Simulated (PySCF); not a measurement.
Gas-phase reaction: CuBr + 2 HF ⇌ CuH + 2 F + HBr

Method: PySCF energies plus ideal-gas RRHO corrections (1 bar). † marks an energy on the PBE0/def2-TZVP geometry and frequencies; other levels use their own. MP2 and CCSD(T) freeze the core. 6-31G* has spherical d functions here. Open shells (unrestricted): F (multiplicity 2); the rest are closed-shell singlets. Spin-orbit splitting is ignored; it lowers the true energy and changes the entropy of F. B3LYP is the form with VWN-RPA correlation. Br, Cu: all electrons, no relativistic terms. MP2 isn't extrapolated to the basis-set limit. CCSD(T) isn't extrapolated to the basis-set limit. Warning, large T1 diagnostic: CuBr, CuH (CCSD(T)/def2-TZVPP†).

| level | ΔH°(298 K), kJ |
|---|---|
| B3LYP/6-31G* | 757 |
| CCSD(T)/def2-TZVPP† | 809 |
| HF/def2-TZVP† | 602 |
| MP2/def2-SVP† | 826 |
| MP2/def2-TZVPP† | ___ |
| PBE/def2-TZVP† | 820 |
| PBE0/def2-SVP† | ___ |
| PBE0/def2-TZVP | 800 |
| LDA/def2-TZVP† | 943 |
| ωB97M-V/def2-TZVP† | ___ |
| ωB97X-V/def2-TZVP† | ___ |

### Question
What belongs in the gaps?

### Answer

- MP2/def2-TZVPP†, ΔH°(298 K), kJ: 870
- PBE0/def2-SVP†, ΔH°(298 K), kJ: 781
- ωB97M-V/def2-TZVP†, ΔH°(298 K), kJ: 809
- ωB97X-V/def2-TZVP†, ΔH°(298 K), kJ: 809
